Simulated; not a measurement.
DFT, PBE, plane waves, the program's default PAW files, spin-polarised: bcc Fe, atoms displaced (Fe16), 16 atoms, spin-polarised from a ferromagnetic start (3 μB on Fe). Basis and mesh were picked for this test and aren't claimed converged.

```yaml
cell: 5.73, 5.73, 5.73 Å; 90, 90, 90°
distance_to_the_nearest_atom: 2.33 to 2.43 Å
task: single point
k mesh: 4×4×4
hamiltonian.xc: pbe
kind_of_files: paw
scf.occupations.method: fermi_dirac
scf.occupations.width: 0.1 eV
scf.eigensolver.kind: davidson
scf.eigensolver.max_subspace_factor: 6
output.forces: true
magnetization.spin_polarized: true
memory maximum (--max-ram): 200GiB
accuracy: medium (default)
basis.precision: auto (default)
basis.xc_grid: 2 (default)
scf.mixing.algorithm: auto (default)
scf.mixing.preconditioner: auto (default)
scf.convergence.dr2_threshold: 1e-07 (default)
scf.lower_state_search: light (default)
k-points after symmetry (for each spin): 36
bands_at_the_start: 183
electrons: 256
plane waves at Γ: 3743
cutoff (eV): 420
FFT grid: 40×40×40
symmetry_operations: 1
```

It runs on a single node (Arm Neoverse V2, 96 cores on 1 socket, no SMT, 1 L3 cache group).

Run on 88 threads, it takes 20 s from launch to exit:

```bash
OMP_NUM_THREADS=88 DFT_TIMINGS=1 dft run --backend cpu --threads 88 --max-ram 200GiB --events-out run.ndjson --runs-dir run.runs --progress --plain run.yaml
```

From its output:

```
precision: basis.precision auto
Crystal: 16 atoms, lattice volume = 188.330 Å³
Basis set: ecut = 420 eV, 3743 PW (Γ), exchange–correlation on 80×80×80 points (8 copies of the dense FFT grid, shifted against one another)
Bands: 183, of which v1, the nominal top of the filled ones, is band 128 counted from 1 (127 counted from 0)
Symmetry: 1 space group operations
k-points: 36 of 64 (time reversal used)
Initial density: superposition of atomic densities (chi_scale 0.1, normalization cell)
Initial wavefunctions: pseudopotential atomic-orbital guess
Eigensolver: davidson (72 slots)
Real-arithmetic eigensolve: used at k-points that are their own negatives
Memory: 29.98 GiB modelled of 181.82 GiB budget (scf loop, 16 %)
Memory: 3.81 GiB modelled of 181.82 GiB budget (cold-start seed, 2 %)
Memory: 5.38 GiB modelled of 181.82 GiB budget (energy derivatives, 3 %)
preconditioner: auto → Kerker
...
── phase timings ───────────────────────
phase                  total
diag                 14.919s
density               0.691s
complement_search     0.156s
forces                0.118s
potential             0.108s
fermi                 0.034s
mixing                0.032s
energy                0.011s
xc_out                0.008s
paw_out               0.006s
energy_assemble       0.002s
hubbard               0.000s
work_function         0.000s
charged_cell          0.000s
efg                   0.000s
Σ                    16.087s
```

Wall times, medians of two to five repeats, each run alone on the node (launch to exit). Unless noted, each process is bound to its own block of adjacent cores. The build: release build for Arm (Neoverse V2), one process with threads; another build can shift the numbers. Scratch files lie in a memory file system.

Problem. Read the timing block: which change would cut the largest part, on the same cores and with the result kept within 1.0 meV/atom in energy, 10 meV/Å in forces (largest component), 0.020 μB/atom in magnetization, 0.020 μB/atom in absolute magnetization?

Solution. The largest part is band solves (diag), 76 % of the time. The iterations made 484281 applications of H to a band, on 36 k-points in 72 slots. One change that relieves it (others may too): going from scf.eigensolver.kind = davidson, scf.eigensolver.max_subspace_factor = 6 to scf.eigensolver.kind = auto (default), scf.eigensolver.max_subspace_factor = not set, the fastest of the measured ones that keep the result: 20 s to 11 s (1.8× as fast). The largest move is in band solves (diag): 15 s to 6.9 s. The band solves carry the change: the iterations make 484281 against 328589 applications of H to a band, at 0.031 against 0.021 ms of diag time each. As resolved by the program: band solver davidson against band_cg. These two results differ by: energy under 0.001 meV/atom, forces (largest component) 0.023 meV/Å, magnetization under 0.001 μB/atom, absolute magnetization under 0.001 μB/atom. Others tried: scf.eigensolver.kind = davidson, scf.eigensolver.max_subspace_factor = not set (20 s); scf.eigensolver.kind = davidson, scf.eigensolver.max_subspace_factor = 2 (20 s); scf.eigensolver.kind = auto (default), scf.eigensolver.max_subspace_factor = not set, scf.eigensolver.full_accuracy = true (21 s); scf.eigensolver.kind = davidson, scf.eigensolver.max_subspace_factor = not set, scf.eigensolver.cushion = true (21 s); scf.eigensolver.kind = auto (default), scf.eigensolver.max_subspace_factor = not set, scf.eigensolver.mixed_precision = true (29 s); scf.eigensolver.kind = davidson, scf.eigensolver.max_subspace_factor = not set, scf.eigensolver.mixed_precision = true (29 s). 3 planned settings were not run, for want of time.

Keys are those of the program.
